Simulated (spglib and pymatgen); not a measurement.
Space group R3m, hexagonal axes (No. 160); a = 4.948 Å, b = 4.948 Å, c = 24.245 Å, α = 90.00°, β = 90.00°, γ = 120.00°

| atom | site | symmetry | x | y | z |
|---|---|---|---|---|---|
| Zr | 3a | 3m | 0.0000 | 0.0000 | 0.6251 |
| Zr | 3a | 3m | 0.0000 | 0.0000 | 0.0037 |
| Zr | 3a | 3m | 0.0000 | 0.0000 | 0.4972 |
| Al | 3a | 3m | 0.0000 | 0.0000 | 0.1262 |
| Fe | 9b | .m | 0.5008 | 0.0015 | 0.0633 |
| Fe | 9b | .m | 0.3322 | 0.1661 | 0.2280 |
| Fe | 3a | 3m | 0.0000 | 0.0000 | 0.8119 |
| Fe | 3a | 3m | 0.0000 | 0.0000 | 0.3122 |

Problem. Decompose the zone-centre vibrations into irreducible representations and say which are IR or Raman active.

Solution. Point group 3m, 12 atoms in the primitive cell, 36 modes. Γ = 10A1 + 2A2 + 12E. Acoustic: A1 + E. IR active: 9A1 + 11E. Raman active: 9A1 + 11E. Silent: 2A2. (Labels as in phonopy's character tables, standard setting.)

The structure is the DFT-relaxed one (GGA, GGA+U or r2SCAN) of Materials Project entry mp-1215720. (spglib and pymatgen; tolerance 0.01 Å.)
